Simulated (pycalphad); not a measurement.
CALPHAD calculation (pycalphad, COST 507 light-alloy database (1999)), 1 atm. The data set is of 1999 and partly superseded.

Molar enthalpy of Zn-5.507Sn (wt.%) in equilibrium (SER reference):

```json
[
 {"T (K)": "850", "H (kJ/mol)": "23.59", "phases": "liquid"},
 {"T (K)": "825", "H (kJ/mol)": "22.82", "phases": "liquid"},
 {"T (K)": "800", "H (kJ/mol)": "22.04", "phases": "liquid"},
 {"T (K)": "775", "H (kJ/mol)": "21.27", "phases": "liquid"},
 {"T (K)": "750", "H (kJ/mol)": "20.49", "phases": "liquid"},
 {"T (K)": "725", "H (kJ/mol)": "19.72", "phases": "liquid"},
 {"T (K)": "700", "H (kJ/mol)": "18.94", "phases": "liquid"},
 {"T (K)": "675", "H (kJ/mol)": "16.51", "phases": "liquid + hcp (Zn)"},
 {"T (K)": "650", "H (kJ/mol)": "11.47", "phases": "hcp (Zn) + liquid"},
 {"T (K)": "625", "H (kJ/mol)": "9.67", "phases": "hcp (Zn) + liquid"},
 {"T (K)": "600", "H (kJ/mol)": "8.76", "phases": "hcp (Zn) + liquid"},
 {"T (K)": "575", "H (kJ/mol)": "7.95", "phases": "hcp (Zn) + liquid"},
 {"T (K)": "550", "H (kJ/mol)": "7.17", "phases": "hcp (Zn) + liquid"},
 {"T (K)": "525", "H (kJ/mol)": "6.41", "phases": "hcp (Zn) + liquid"},
 {"T (K)": "500", "H (kJ/mol)": "5.68", "phases": "hcp (Zn) + liquid"},
 {"T (K)": "475", "H (kJ/mol)": "4.96", "phases": "hcp (Zn) + liquid"},
 {"T (K)": "450", "H (kJ/mol)": "3.98", "phases": "hcp (Zn) + bct (Sn)"},
 {"T (K)": "425", "H (kJ/mol)": "3.31", "phases": "hcp (Zn) + bct (Sn)"},
 {"T (K)": "400", "H (kJ/mol)": "2.64", "phases": "hcp (Zn) + bct (Sn)"},
 {"T (K)": "375", "H (kJ/mol)": "1.98", "phases": "hcp (Zn) + bct (Sn)"},
 {"T (K)": "350", "H (kJ/mol)": "1.33", "phases": "hcp (Zn) + bct (Sn)"},
 {"T (K)": "325", "H (kJ/mol)": "0.69", "phases": "hcp (Zn) + bct (Sn)"},
 {"T (K)": "300", "H (kJ/mol)": "0.05", "phases": "hcp (Zn) + bct (Sn)"}
]
```

Cooling from 700 K to 450 K, across the freezing range, releases 15.0 kJ/mol, or 223 J/g. The slope is 31 J/(mol K) in the liquid and 27 J/(mol K) just below the solidus, where it includes any heat of precipitation. Liquidus 678 K, solidus 472 K. Changes were sought between steps of 25 K, so a narrower field can be missed.
